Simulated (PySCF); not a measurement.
Gas-phase reaction: trisilylamine + 3 N2H2 ⇌ 2 N2 + 3 H3SiNH2

Method: PySCF energies plus ideal-gas RRHO corrections (1 bar). † marks an energy on the PBE0/def2-TZVP geometry and frequencies; other levels use their own. MP2 freezes the core. 6-31G* has spherical d functions here. All species are closed-shell singlets. B3LYP is the form with VWN-RPA correlation. H3SiNH2: computed as isolated molecules; such fragments, hydroxides, amides, oligomers or adducts are transient or little studied in the gas. MP2 isn't extrapolated to the basis-set limit; its ΔH°(298 K) is -700.1 kJ in def2-SVP and -713.0 kJ in def2-TZVPP. The harmonic model lacks anharmonicity and excited electronic states, which grow with temperature; levels with a mode under 35 cm⁻¹ are left out. Internal rotation in trisilylamine, H3SiNH2 is treated as a harmonic vibration of one conformer, which makes the entropy rough.

ΔH° and ΔS° at 298 K: B3LYP/6-31G* -610 kJ, 148 J/K; BLYP/def2-TZVP† -641 kJ, 155 J/K; MP2/def2-SVP† -700 kJ, 155 J/K; MP2/def2-TZVPP† -713 kJ, 155 J/K.

Question: With the heat capacities included, give log10 K (1 bar) at 500, 600, 800, 2000, 2500 K from B3LYP/6-31G*, BLYP/def2-TZVP†, MP2/def2-SVP†, MP2/def2-TZVPP†.

Answer: 
| T (K) | B3LYP/6-31G* | BLYP/def2-TZVP† | MP2/def2-SVP† | MP2/def2-TZVPP† |
|---|---|---|---|---|
| 500 | 71.6 | 75.2 | 81.4 | 82.7 |
| 600 | 61.1 | 64.1 | 69.3 | 70.4 |
| 800 | 47.9 | 50.3 | 54.2 | 55.0 |
| 2000 | 24.2 | 25.4 | 27.0 | 27.3 |
| 2500 | 21.0 | 22.1 | 23.3 | 23.6 |
